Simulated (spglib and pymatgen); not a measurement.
The cell below is in an arbitrary setting: basis, origin, orientation and order of atoms are not standard.

```
CELL_PARAMETERS angstrom
      3.85894     3.28465    -0.45777
     -7.35032    -4.06879     4.07513
     -7.23726    -6.47511     8.55696
ATOMIC_POSITIONS crystal
  Li 0.16584 0.70640 0.28766
  Li 0.41584 0.45640 0.03766
  O  0.66602 0.70658 0.78748
  O  0.91566 0.45622 0.53784
  O  0.16566 0.20622 0.28784
  O  0.41602 0.95658 0.03748
  Ti 0.91584 0.95640 0.53766
  Ti 0.66584 0.20640 0.78766
```

Task: Find the space group, the conventional cell and the occupied Wyckoff positions.

Result: Tetragonal, point group 4/mmm, Pearson symbol tI16; the primitive cell holds 8 atoms. Sites, in one of the equivalent choices of origin:

Space group I4₁/amd, origin choice 1 (No. 141); a = b = 4.046 Å, c = 8.415 Å, α = β = γ = 90.00°

```tsv
atom	site	symmetry	x	y	z
Li	4b	-4m2	0.0000	0.0000	0.5000
Ti	4a	-4m2	0.0000	0.0000	0.0000
O	8e	2mm.	0.0000	0.0000	0.2498
```

Coordinates from mp-38280 of the Materials Project (computed, not measured). Analysis: spglib and pymatgen, 0.01 Å.
